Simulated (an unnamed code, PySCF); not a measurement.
Process, species as SMILES: [CH2]C(CC)CC → [CH2]CC(C)CC
Geometries: B3LYP-D3(BJ)/def2-TZVP minima from the unnamed code, one conformer each, not searched for the lowest.

Wanted: isomerisation energy (0 K, with B3LYP-D3(BJ) harmonic zero-point energies from PySCF), in kJ/mol. Correlated levels leave the core frozen unless marked. Open shells are spin-unrestricted. Spin-orbit coupling is left out. No relativistic terms. CBS marks a two-point X^-3 extrapolation of the correlation energy; Hartree-Fock from the larger set. The bracket is a focal-point correction in the basis named.

```tsv
level	program	isomerisation energy (kJ/mol)	minus last row
PBE-D3(BJ)/def2-TZVPD	unnamed code + dftd3	-1.8	-0.3
BLYP-D4/def2-TZVPD	unnamed code + dftd4	-1.0	0.5
BLYP/def2-TZVPD	unnamed code	-0.4	1.1
revPBE-D3(BJ)/def2-TZVPD	unnamed code + dftd3	-1.2	0.3
revPBE-D4/def2-TZVPD	unnamed code + dftd4	-1.1	0.4
revPBE/def2-TZVPD	unnamed code	-0.2	1.3
B97M-V/def2-TZVPD	unnamed code	-2.3	-0.8
B3LYP/def2-TZVPD	unnamed code	-1.0	0.5
PBE0/STO-3G	unnamed code	0.8	2.3
BHLYP-D3(BJ)/def2-TZVPD	unnamed code + dftd3	-1.9	-0.4
LC-wPBE-D4/def2-TZVPD	unnamed code + dftd4	-2.2	-0.7
wB97X-V/def2-TZVPD	unnamed code	-2.2	-0.7
RPA@PBE/cc-pVQZ	unnamed code	-0.8	0.7
MP2/6-31G	unnamed code	-0.6	0.9
CCSD/6-31G	unnamed code	-0.2	1.3
CCSD/6-31G*	unnamed code	-0.6	0.9
CCSD/cc-pwCVTZ	unnamed code	-1.2	0.3
CCSD(T)/STO-3G	unnamed code	2.0	3.5
CCSD(T)/cc-pVTZ	unnamed code	-1.2	0.3
CCSD(T) with core electrons/cc-pwCVTZ	unnamed code	-1.3	0.2
RI-MP2/CBS(cc-pVTZ,cc-pVQZ)+[CCSD(T)-MP2]/cc-pVTZ	unnamed code	-1.5	0.0
```
